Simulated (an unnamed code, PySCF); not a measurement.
Breaking a bond: CH5N, SMILES CN. The N2–H7 bond (N2 also carries C, H; H7 carries nothing else) is varied alone, starting from the PBE0/def2-TZVP optimised geometry.

Methods: RKS-B3LYP/6-31G* = restricted B3LYP/6-31G*, spherical d (PySCF 2.14.0); RKS-M06-2X/6-31G* = restricted M06-2X/6-31G*, spherical d run with PySCF; UMP2/6-31G* = unrestricted MP2 (frozen core)/6-31G*, spherical d in PySCF; MRCISD+Q = FIC MRCISD+Q on CASSCF(2,2)/cc-pVTZ, frozen core (unnamed code).

Energies relative to the lowest point of each curve near equilibrium, in kcal/mol; the last columns give the difference from MRCISD+Q:

```
R / Å  RKS-B3LYP/6-31G*  RKS-M06-2X/6-31G*  UMP2/6-31G*  MRCISD+Q  RKS-B3LYP/6-31G* − MRCISD+Q  RKS-M06-2X/6-31G* − MRCISD+Q  UMP2/6-31G* − MRCISD+Q
-----  ----------------  -----------------  -----------  --------  ---------------------------  ----------------------------  ----------------------
0.76               61.5               61.6         62.8      58.4                          3.1                           3.2                     4.4
0.80               39.5               39.5         40.3      37.2                          2.2                           2.3                     3.1
0.86               17.7               17.7         18.1      16.4                          1.3                           1.3                     1.7
0.92                5.9                5.8          6.0       5.2                          0.7                           0.6                     0.8
0.96                1.8                1.8          1.8       1.5                          0.4                           0.3                     0.4
0.99                0.4                0.3          0.4       0.2                          0.1                           0.1                     0.1
1.01                0.0                0.0          0.0       0.0                          0.0                           0.0                     0.0
1.03                0.0                0.1          0.1       0.2                         -0.1                          -0.1                    -0.1
1.06                0.8                0.9          0.9       1.1                         -0.3                          -0.2                    -0.2
1.13                4.9                5.3          5.2       5.6                         -0.7                          -0.4                    -0.4
1.18                9.3                9.9          9.8      10.3                         -1.0                          -0.4                    -0.5
1.24               15.6               16.5         16.4      16.8                         -1.2                          -0.4                    -0.5
1.37               31.0               32.7         32.5      32.6                         -1.7                           0.1                    -0.1
1.50               46.7               49.6         55.7      48.3                         -1.6                           1.3                     7.4
1.65               63.6               68.0         78.8      64.4                         -0.7                           3.7                    14.5
1.82               80.6               86.8         90.2      78.7                          1.9                           8.1                    11.4
1.99               95.0              103.3         94.7      88.9                          6.0                          14.3                     5.8
2.23              111.3              122.5         97.0      97.5                         13.8                          25.0                    -0.5
2.46              123.2              137.0         97.7     101.6                         21.6                          35.5                    -3.9
2.71              132.9              149.4         97.9     103.7                         29.3                          45.8                    -5.8
3.04              142.2              161.6         98.0     104.8                         37.4                          56.8                    -6.8
3.52              150.7              173.3         98.0     105.4                         45.4                          67.9                    -7.3
```

RKS-B3LYP/6-31G* is furthest from MRCISD+Q at 3.52 (45.4 kcal/mol, above); its mean absolute difference over the points is 7.7 kcal/mol.

RKS-M06-2X/6-31G* is furthest from MRCISD+Q at 3.52 (67.9 kcal/mol, above); its mean absolute difference over the points is 12.2 kcal/mol.

UMP2/6-31G* is furthest from MRCISD+Q at 1.65 (14.5 kcal/mol, above); its mean absolute difference over the points is 3.4 kcal/mol.

The restricted form behind RKS-B3LYP/6-31G*, RKS-M06-2X/6-31G* keeps the bonding electrons paired and can't separate into open-shell fragments. The unrestricted determinant behind UMP2/6-31G* is spin-contaminated at 1.50 to 3.52 Å (<S²> up to 1.0, against 0.00 for a pure singlet).
